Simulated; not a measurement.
# PaAs2: how far a computed U hangs on its recipe

Linear response gives U from how a shell's filling answers a small shift of its potential. The runs below do this for PaAs2.

Program: an electronic-structure code. Level of theory: functionals named at each step; plane waves, U on orthogonalised atomic orbitals unless named otherwise, collinear spin, no spin–orbit coupling. Results are calculated unless marked as measured.

This is a report of a sequence of runs, with most program output left out.

## Step 1: The structure

Symmetry: P4/nmm, No. 129, tetragonal system. Conventional cell: a = 3.968 Å, b = 3.968 Å, c = 8.127 Å, α = 90.00°, β = 90.00°, γ = 90.00°. Nearest to Pa lie 9 As at 2.86 to 3.29 Å. Nearest to As lie 5 Pa at 2.86 to 3.29 Å and 4 As at 3.34 Å. Nearest to As lie 4 As at 2.81 Å and 4 Pa at 2.93 Å. Farther neighbours are not listed.

For 5f shells spin–orbit coupling is as large as these effects and is left out here, so moments and couplings are those of a spin-only model.

## Step 2: The reference order

The response depends on the magnetic state, so a state is chosen first, with a typed U.

2 starts were run under PBE with U = 4.08 eV on Pa f, ortho-atomic projectors; the lowest per atom is taken, and its run is shown. Energies are taken at zero occupation width. All starts end non-magnetic.

The input, input.yaml:

```yaml
crystal:
  lattice:
    - [3.968, 0.0, 0.0]
    - [0.0, 3.968, 0.0]
    - [0.0, 0.0, 8.127]
  atoms:
    - { symbol: Pa, position: [0.0, 0.5, 0.735], spin: 1.0 }
    - { symbol: Pa, position: [0.5, 0.0, 0.265], spin: 1.0 }
    - { symbol: As, position: [0.0, 0.5, 0.33] }
    - { symbol: As, position: [0.5, 0.0, 0.67] }
    - { symbol: As, position: [0.0, 0.0, 0.0] }
    - { symbol: As, position: [0.5, 0.5, 0.0] }
magnetization:
  spin_polarized: true
kpoints:
  mp_grid: { grid: [8, 8, 4] }
hamiltonian:
  xc: pbe
  hubbard:
    sites: [{ species: Pa, l: f, u_eff: 4.08 }]
    projectors: ortho-atomic
scf:
  occupations: { method: fermi_dirac, width: 0.1 }
output:
  eigenvalues: true
```

Started as:

```console
dft run input.yaml --threads 4 --pin off --max-ram 10240MiB --backend cpu --events-out ev --progress --plain --runs-dir out
```

It took 41 s on 4 threads of Arm Neoverse V2, shared host; peak memory 0.96 GiB; 2.6 min of CPU time.

| start | atoms | final state | energy (meV an atom) |
| --- | --- | --- | --- |
| parallel ++ | 6 | non-magnetic | 0.0 |
| compensated +− | 6 | non-magnetic | 0.0 |

No atom keeps a moment above 0.05 μB.

Spin density of the compensated +− start:

## Step 3: PBE

A run without U, to see what the plain functional makes of this start.

input.yaml, the sections that differ from step 2:

```yaml
crystal:
  lattice:
    - [3.968, 0.0, 0.0]
    - [0.0, 3.968, 0.0]
    - [0.0, 0.0, 8.127]
  atoms:
    - { symbol: Pa, position: [0.0, 0.5, 0.735] }
    - { symbol: Pa, position: [0.5, 0.0, 0.265] }
    - { symbol: As, position: [0.0, 0.5, 0.33] }
    - { symbol: As, position: [0.5, 0.0, 0.67] }
    - { symbol: As, position: [0.0, 0.0, 0.0] }
    - { symbol: As, position: [0.5, 0.5, 0.0] }
hamiltonian:
  xc: pbe
magnetization:
  spin_polarized: false
# kpoints, scf, output: as in step 2
```

The job ended after 4.7 s (4 threads; peak memory 0.64 GiB).

Numbers from this step:

* magnetization: 0 μB
* final state: non-magnetic

Spin is switched off in this run, so a non-magnetic state is imposed, not found.

## Step 4: PBE, one cell

The cheapest recipe shifts the site in the one cell.

Changes to input.yaml since step 3:

```diff
@@ -13,5 +13,8 @@
 kpoints:
-  mp_grid: { grid: [8, 8, 4] }
+  mp_grid: { grid: [7, 7, 4] }
 hamiltonian:
   xc: pbe
+  hubbard:
+    sites: [{ species: Pa, l: f, u_eff: linear-response }]
+    projectors: ortho-atomic
 scf:
```

Elapsed: 21 s, on 4 threads; peak memory 0.84 GiB; 81 s of CPU time.

Site by site:

| site | electrons | χ₀ (1/eV) | χ (1/eV) | U (eV) |
| --- | --- | --- | --- | --- |
| Pa1 and 1 alike | 1.643 | -1.206 | -0.2449 | 3.23 |

For Pa1 the on-site elements alone give 1/χ₀ − 1/χ = 3.25 eV, the inverses of the full matrices 3.08 eV, and the program reports 3.23 eV, after an interpolation towards a dense mesh that it makes on unshifted meshes and on single cells of several shells. The state, moments and gap printed next belong to the closing SCF at this U.

This step gave:

```
magnetization : 0 μB
final state   : non-magnetic
```

U on Pa is 3.23 eV. All images of the site are shifted together here, so the value is not converged.

Spin is switched off in this run, so a non-magnetic state is imposed, not found.

## Step 5: PBE, q-mesh 2×2×1

A mesh of wavevectors stands for a supercell in which the shifted site is farther from its images.

Changes to input.yaml since step 4:

```diff
@@ -13,3 +13,3 @@
 kpoints:
-  mp_grid: { grid: [7, 7, 4] }
+  mp_grid: { grid: [8, 8, 4] }
 hamiltonian:
@@ -19,2 +19,3 @@
     projectors: ortho-atomic
+    lr: { qmesh: [2, 2, 1] }
 scf:
```

Wall time 1.9 min (4 threads); peak memory 1.6 GiB; 7.3 min of CPU time.

Site by site:

| site | electrons | χ₀ (1/eV) | χ (1/eV) | U (eV) |
| --- | --- | --- | --- | --- |
| Pa1 and 1 alike | 1.644 | -1.537 | -0.2622 | 3.14 |

For Pa1 the on-site elements alone give 1/χ₀ − 1/χ = 3.16 eV, the inverses of the full matrices 3.11 eV, and the program reports 3.14 eV, after an interpolation towards a dense mesh that it makes on unshifted meshes and on single cells of several shells. The state, moments and gap printed next belong to the closing SCF at this U.

Numbers from this step:

```yaml
magnetization: 0 μB
final_state: non-magnetic
```

U on Pa is 3.14 eV here against 3.23 eV (-3 %) in the run that differs in the way the response is sampled and in its k-mesh (PBE, one cell), at 5.4 times its CPU time.

Spin is switched off in this run, so a non-magnetic state is imposed, not found.

## Step 6: PBE, one cell

This input is changed on purpose, to see how the response run answers a poor choice.

Changes to input.yaml since step 5:

```diff
@@ -13,3 +13,3 @@
 kpoints:
-  mp_grid: { grid: [8, 8, 4] }
+  mp_grid: { grid: [10, 10, 5] }
 hamiltonian:
@@ -19,5 +19,6 @@
     projectors: ortho-atomic
-    lr: { qmesh: [2, 2, 1] }
+    lr: { max_cycles: 5 }
 scf:
   occupations: { method: fermi_dirac, width: 0.1 }
+  max_iter: 100
 output:
```

The job ended after 0.05 s (4 threads; peak memory 0.079 GiB).

The run ended with an error.

The program's message: “Error: inconsistent input (hamiltonian.hubbard.lr, hamiltonian.hubbard.sites[].u_eff, hamiltonian.hubbard.v[].v): tol/max_cycles/mixing control the self-consistent fixed-point loop, which the one-shot …”

The fault put into the input: cycles asked of a one-shot U.

## Step 7: PBE, shifted q-mesh 2×2×1

A mesh of wavevectors stands for a supercell in which the shifted site is farther from its images; shifted off q = 0, it leaves out the wavevector at which all images move together.

Changes to input.yaml since step 6:

```diff
@@ -13,3 +13,3 @@
 kpoints:
-  mp_grid: { grid: [10, 10, 5] }
+  mp_grid: { grid: [8, 8, 4] }
 hamiltonian:
@@ -19,6 +19,5 @@
     projectors: ortho-atomic
-    lr: { max_cycles: 5 }
+    lr: { qmesh: [2, 2, 1], qmesh_shift: [0.5, 0.5, 0.5] }
 scf:
   occupations: { method: fermi_dirac, width: 0.1 }
-  max_iter: 100
 output:
```

Elapsed: 83 s, on 4 threads; peak memory 2 GiB; 5.5 min of CPU time.

The response of each shell:

| site | electrons | χ₀ (1/eV) | χ (1/eV) | U (eV) |
| --- | --- | --- | --- | --- |
| Pa1 and 1 alike | 1.644 | -1.643 | -0.2635 | 3.19 |

For Pa1 the on-site elements alone give 1/χ₀ − 1/χ = 3.19 eV, the inverses of the full matrices 3.19 eV, and the program reports 3.19 eV. The state, moments and gap printed next belong to the closing SCF at this U.

This step gave:

| Property | Result |
| --- | --- |
| magnetization | 0 μB |
| final state | non-magnetic |

U on Pa is 3.19 eV here against 3.14 eV (+1 %) in the run that differs in the way the response is sampled alone (PBE, q-mesh 2×2×1), at 0.75 times its CPU time. Only one of the two values carries the program's interpolation, which is part of the difference.

Spin is switched off in this run, so a non-magnetic state is imposed, not found.

## Step 8: PBE, one cell, self-consistent

The one-shot value comes from a state without U, which may be far from the corrected one. Cycling feeds each U back until it stands.

input.yaml, the sections that differ from step 7:

```yaml
kpoints:
  mp_grid: { grid: [7, 7, 4] }
hamiltonian:
  xc: pbe
  hubbard:
    sites: [{ species: Pa, l: f, u_eff: self-consistent }]
    projectors: ortho-atomic
    lr: { max_cycles: 12 }
# crystal, scf, output, magnetization: as in step 7
```

Wall time 1.8 min (4 threads); peak memory 0.86 GiB.

U by cycle:

| cycle | U put in (eV) | largest change (eV) |
| --- | --- | --- |
| 1 | 0 | 3.2 |
| 2 | 3.24 | 0.20 |
| 3 | 3.04 | 0.014 |
| 4 | 3.06 | 1.0e-3 |

Bare and screened response, and U:

| site | electrons | χ₀ (1/eV) | χ (1/eV) | U (eV) |
| --- | --- | --- | --- | --- |
| Pa1 and 1 alike | 1.350 | -0.9548 | -0.2428 | 3.06 |

For Pa1 the on-site elements alone give 1/χ₀ − 1/χ = 3.07 eV, the inverses of the full matrices 2.94 eV, and the program reports 3.06 eV, after an interpolation towards a dense mesh that it makes on unshifted meshes and on single cells of several shells. The state, moments and gap printed next belong to the closing SCF at this U.

This step gave:

```yaml
magnetization: 0 μB
final_state: non-magnetic
```

U on Pa is 3.06 eV here against 3.23 eV (-6 %) in the run that differs in self-consistency alone (PBE, one cell), at 5.2 times its CPU time. Both come from one cell, whose images are shifted too.

Spin is switched off in this run, so a non-magnetic state is imposed, not found.

## Step 9: PBE, q-mesh 2×2×1, atomic projectors

The orbitals on which electrons are counted define U, so another set of projectors gives another number.

input.yaml, the sections that differ from step 8:

```yaml
kpoints:
  mp_grid: { grid: [8, 8, 4] }
hamiltonian:
  xc: pbe
  hubbard:
    sites: [{ species: Pa, l: f, u_eff: linear-response }]
    projectors: atomic
    lr: { qmesh: [2, 2, 1] }
# crystal, scf, output, magnetization: as in step 8
```

It took 1.8 min on 4 threads; peak memory 1.6 GiB.

Bare and screened response, and U:

| site | electrons | χ₀ (1/eV) | χ (1/eV) | U (eV) |
| --- | --- | --- | --- | --- |
| Pa1 and 1 alike | 2.143 | -1.786 | -0.3264 | 2.49 |

For Pa1 the on-site elements alone give 1/χ₀ − 1/χ = 2.50 eV, the inverses of the full matrices 2.46 eV, and the program reports 2.49 eV, after an interpolation towards a dense mesh that it makes on unshifted meshes and on single cells of several shells. The state, moments and gap printed next belong to the closing SCF at this U.

Read from the output:

```
magnetization : 0 μB
final state   : non-magnetic
```

U on Pa is 2.49 eV here against 3.14 eV (-21 %) in the run that differs in the projectors alone (PBE, q-mesh 2×2×1), at 0.94 times its CPU time.

Spin is switched off in this run, so a non-magnetic state is imposed, not found.

## Step 10: PBE, q-mesh 2×2×1, k-point spacing 0.4 1/Å

A mesh of wavevectors stands for a supercell in which the shifted site is farther from its images. Changed on purpose: k-point spacing 0.4 1/Å.

Changes to input.yaml since step 9:

```diff
@@ -13,3 +13,3 @@
 kpoints:
-  mp_grid: { grid: [8, 8, 4] }
+  mp_grid: { grid: [4, 4, 2] }
 hamiltonian:
@@ -18,3 +18,3 @@
     sites: [{ species: Pa, l: f, u_eff: linear-response }]
-    projectors: atomic
+    projectors: ortho-atomic
     lr: { qmesh: [2, 2, 1] }
```

Wall time 29 s (4 threads); peak memory 0.77 GiB.

The run finished with changed settings (spacing = 0.4); it serves as a test.

It printed U = 3.16 eV for Pa.

## Step 11: PBE, q-mesh 2×2×1, self-consistent

input.yaml, the sections that differ from step 10:

```yaml
kpoints:
  mp_grid: { grid: [8, 8, 4] }
hamiltonian:
  xc: pbe
  hubbard:
    sites: [{ species: Pa, l: f, u_eff: self-consistent }]
    projectors: ortho-atomic
    lr: { qmesh: [2, 2, 1], max_cycles: 10 }
# crystal, scf, output, magnetization: as in step 10
```

Run time: 6.6 min. Hardware: 4 threads; peak memory 1.7 GiB.

U by cycle:

| cycle | U put in (eV) | largest change (eV) |
| --- | --- | --- |
| 1 | 0 | 3.1 |
| 2 | 3.14 | 0.17 |
| 3 | 2.97 | 0.011 |
| 4 | 2.98 | 6.5e-4 |

Site by site:

| site | electrons | χ₀ (1/eV) | χ (1/eV) | U (eV) |
| --- | --- | --- | --- | --- |
| Pa1 and 1 alike | 1.361 | -1.209 | -0.2613 | 2.98 |

For Pa1 the on-site elements alone give 1/χ₀ − 1/χ = 3.00 eV, the inverses of the full matrices 2.96 eV, and the program reports 2.98 eV, after an interpolation towards a dense mesh that it makes on unshifted meshes and on single cells of several shells. The state, moments and gap printed next belong to the closing SCF at this U.

This step gave:

```yaml
magnetization: 0 μB
final_state: non-magnetic
```

U on Pa is 2.98 eV here against 3.14 eV (-5 %) in the run that differs in self-consistency alone (PBE, q-mesh 2×2×1), at 3.6 times its CPU time.

Spin is switched off in this run, so a non-magnetic state is imposed, not found.

## Step 12: Side by side

| run | k-mesh | state of the response | U(Pa) (eV) | CPU time |
| --- | --- | --- | --- | --- |
| PBE | 8×8×4 | - | 0 | 18 s |
| PBE, one cell | 7×7×4 | spin switched off | 3.23 | 81 s |
| PBE, q-mesh 2×2×1 | 8×8×4 | spin switched off | 3.14 | 7.3 min |
| PBE, shifted q-mesh 2×2×1 | 8×8×4 | spin switched off | 3.19 | 5.5 min |
| PBE, one cell, self-consistent | 7×7×4 | spin switched off | 3.06 | 7 min |
| PBE, q-mesh 2×2×1, atomic projectors | 8×8×4 | spin switched off | 2.49 | 6.9 min |
| PBE, q-mesh 2×2×1, self-consistent | 8×8×4 | spin switched off | 2.98 | 26 min |

## Step 13: Outcome

```
U(Pa), one-shot value on the finest mesh : 3.19 eV
U(Pa), self-consistent (q-mesh 2×2×1)    : 2.98 eV
range of U(Pa) over these recipes        : 2.49 to 3.23 eV
```

Linear response puts U for Pa in PaAs2 at 3.2 eV (PBE, shifted q-mesh 2×2×1), and the recipes tried spread from 2.5 to 3.2 eV. The cheapest one-shot value (PBE, one cell) is 3.23 eV and that on the finest mesh (PBE, shifted q-mesh 2×2×1) 3.19 eV, +1 % apart, at 4.1 times the CPU time. Iterating U to self-consistency took 4 cycles and ends at 2.98 eV, against 3.14 eV in one shot on the same sampling. The magnetic states on which the responses were measured: spin switched off; 2 starts finished among the 2 run to choose the order. Where spin is off, a magnetic state at the computed U was not tried and could lie lower. For 5f shells spin–orbit coupling is as large as these effects and is left out here, so moments and couplings are those of a spin-only model.

1 further run of the session is left out of this account and of its counts and ranges: runs hit by known faults of a program or its files, repeats, responses too ill-conditioned to give a U, cells squeezed past sense, harmless faults, or fits whose shells could not be counted again from the structure.

[Logs and program files are shortened in this print: banners, set-up blocks, solver, clock and traceback lines can be left out without a mark of their own.]

[Logs are printed without paths, hosts, clocks, repeated set-up lines and the standing remarks that a program may print on its own settings, such as how far it seeks lower states.]

[Hosts, paths, dates, database ids (printed as entryN), source tags and the programs' standing remarks are cut or masked in the printed files.]

[Where a cell is said to come from a database of computed structures, the database is the Materials Project.]
